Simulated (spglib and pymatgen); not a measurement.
Sm$_{4}$Mg$_{3}$Co$_{2}$: one structure

An unreduced description of a crystal follows.

```
Sm4Mg3Co2
1.0
   -1.54813    -7.70971    -3.07534
   -1.61796    -8.30089     5.46195
   -1.70733     8.34846    -3.90726
Co Mg Sm
2 3 4
Direct
  0.49313   0.79794   0.90049
  0.40255   0.79794   0.60735
  0.94784   0.79794   0.25392
  0.15366   0.79794   0.95704
  0.74202   0.79794   0.55080
  0.73569   0.29794   0.36051
  0.15999   0.29794   0.14733
  0.31952   0.29794   0.84790
  0.57616   0.29794   0.65994
```

**Question.** Determine the space group and list the independent atoms.

**Answer.** Monoclinic, point group 2/m, Pearson symbol mP9; the primitive cell holds 9 atoms. Sites, in one of the equivalent choices of origin:

Space group P2/m (No. 10); a = 7.7306 Å, b = 3.6711 Å, c = 8.4436 Å, α = γ = 90.00°, β = 109.31°

```
atom  site  symmetry       x       y       z
----  ----  --------  ------  ------  ------
Sm      2n         m  0.3934  0.5000  0.1813
Sm      2n         m  0.0940  0.5000  0.7223
Mg      2m         m  0.2969  0.0000  0.5027
Mg      1a       2/m  0.0000  0.0000  0.0000
Co      2m         m  0.6466  0.0000  0.1013
```

Coordinates from mp-571606 of the Materials Project (computed, not measured). Worked out with spglib and pymatgen to 0.01 Å.
